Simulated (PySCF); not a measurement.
Gas-phase reaction: 3 H2 + C2H2 (acetylene) → 2 CH4

Computed with PySCF and rigid-rotor harmonic-oscillator thermochemistry at 1 bar. The comparison is the NASA 1993 polynomial table, which mixes measured and estimated data. † marks an energy on the PBE0/def2-TZVP geometry and frequencies; other levels use their own. MP2 and CCSD(T) freeze the core. 6-31G* has spherical d functions here. All species are closed-shell singlets. MP2 isn't extrapolated to the basis-set limit. CCSD(T) isn't extrapolated to the basis-set limit.

| level | ΔH°(298 K), kJ |
|---|---|
| table | -377.4 |
| CCSD(T)/def2-TZVPP† | -381.1 |
| HF/6-31G* | -429.5 |
| M06-2X/def2-TZVP† | -378.0 |
| MP2/def2-SVP† | [?] |
| MP2/def2-TZVPP† | [?] |
| PBE/def2-TZVP† | [?] |
| r2SCAN/def2-TZVP† | [?] |
| LDA/def2-TZVP† | -454.5 |

Q: Complete the blanks.

A: 
- MP2/def2-SVP†, ΔH°(298 K), kJ: -397.0
- MP2/def2-TZVPP†, ΔH°(298 K), kJ: -377.8
- PBE/def2-TZVP†, ΔH°(298 K), kJ: -395.7
- r2SCAN/def2-TZVP†, ΔH°(298 K), kJ: -401.6
